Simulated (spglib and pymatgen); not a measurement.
MnCrPt₆ structure problem

```cif
data_CrMnPt6
_chemical_formula_sum 'Mn1 Cr1 Pt6'
_space_group_name_H-M_alt 'P 1'
_space_group_IT_number 1
_cell_length_a 3.91053
_cell_length_b 3.91053
_cell_length_c 7.77722
_cell_angle_alpha 90.000
_cell_angle_beta 90.000
_cell_angle_gamma 90.000
loop_
_space_group_symop_operation_xyz
  'x, y, z'
loop_
_atom_site_label
_atom_site_type_symbol
_atom_site_fract_x
_atom_site_fract_y
_atom_site_fract_z
_atom_site_occupancy
Mn1 Mn 0.00000 0.00000 0.50000 1
Cr1 Cr 0.00000 0.00000 0.00000 1
Pt1 Pt 0.50000 0.50000 0.00000 1
Pt2 Pt 0.50000 0.50000 0.50000 1
Pt3 Pt 0.50000 0.00000 0.24771 1
Pt4 Pt 0.50000 0.00000 0.75229 1
Pt5 Pt 0.00000 0.50000 0.24771 1
Pt6 Pt 0.00000 0.50000 0.75229 1
```

Question: What is the symmetry of this crystal? Give space group, standard cell and sites.

Answer: Tetragonal, point group 4/mmm, Pearson symbol tP8; the primitive cell holds 8 atoms. Sites, in one of the equivalent choices of origin:

Space group P4/mmm (No. 123); a = 3.9105 Å, b = 3.9105 Å, c = 7.7772 Å, α = 90.00°, β = 90.00°, γ = 90.00°

```json
[
 {"atom": "Mn", "site": "1b", "symmetry": "4/mmm", "x": "0.0000", "y": "0.0000", "z": "0.5000"},
 {"atom": "Cr", "site": "1a", "symmetry": "4/mmm", "x": "0.0000", "y": "0.0000", "z": "0.0000"},
 {"atom": "Pt", "site": "1c", "symmetry": "4/mmm", "x": "0.5000", "y": "0.5000", "z": "0.0000"},
 {"atom": "Pt", "site": "1d", "symmetry": "4/mmm", "x": "0.5000", "y": "0.5000", "z": "0.5000"},
 {"atom": "Pt", "site": "4i", "symmetry": "2mm.", "x": "0.0000", "y": "0.5000", "z": "0.2477"}
]
```

Coordinates from mp-1221728 of the Materials Project (computed, not measured). By spglib and pymatgen, symprec 0.01 Å.
